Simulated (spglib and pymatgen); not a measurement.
```yaml
crystal:
  lattice:
    - [11.67437, 0.00000, 0.00000]
    - [0.00000, 5.51181, 0.00000]
    - [0.00000, 0.00000, 7.27707]
  atoms:
    - { symbol: Sb, position: [0.75747, 0.25000, 0.91753] }
    - { symbol: Sb, position: [0.24253, 0.75000, 0.08247] }
    - { symbol: Sb, position: [0.74253, 0.75000, 0.41753] }
    - { symbol: Sb, position: [0.25747, 0.25000, 0.58247] }
    - { symbol: Te, position: [0.92423, 0.75000, 0.81968] }
    - { symbol: Te, position: [0.07577, 0.25000, 0.18032] }
    - { symbol: Te, position: [0.57577, 0.25000, 0.31968] }
    - { symbol: Te, position: [0.42423, 0.75000, 0.68032] }
    - { symbol: Cl, position: [0.57730, 0.75000, 0.10411] }
    - { symbol: Cl, position: [0.42270, 0.25000, 0.89589] }
    - { symbol: Cl, position: [0.92270, 0.25000, 0.60411] }
    - { symbol: Cl, position: [0.07730, 0.75000, 0.39589] }
    - { symbol: O, position: [0.87423, 0.99528, 0.99184] }
    - { symbol: O, position: [0.12577, 0.00472, 0.00816] }
    - { symbol: O, position: [0.62577, 0.00472, 0.49184] }
    - { symbol: O, position: [0.37423, 0.99528, 0.50816] }
    - { symbol: O, position: [0.37423, 0.50472, 0.50816] }
    - { symbol: O, position: [0.62577, 0.49528, 0.49184] }
    - { symbol: O, position: [0.12577, 0.49528, 0.00816] }
    - { symbol: O, position: [0.87423, 0.50472, 0.99184] }
    - { symbol: O, position: [0.27944, 0.75000, 0.80455] }
    - { symbol: O, position: [0.72056, 0.25000, 0.19545] }
    - { symbol: O, position: [0.22056, 0.25000, 0.30455] }
    - { symbol: O, position: [0.77944, 0.75000, 0.69545] }
```

Question: Give the reciprocal lattice vectors (with 2π) and the volume of the Brillouin zone.

Answer: rows in 1/Å:
```
0.5382  0.0000  0.0000
0.0000  1.1399  0.0000
0.0000  0.0000  0.8634
```

Zone volume 0.5297 Å⁻³.

Question: Reduce the Γ-centred 2×4×4 Monkhorst–Pack mesh by symmetry and time reversal: how many points are left?

Answer: 18 of 32.

Coordinates from mp-559379 of the Materials Project (computed, not measured). Analysis: spglib and pymatgen, 0.01 Å.
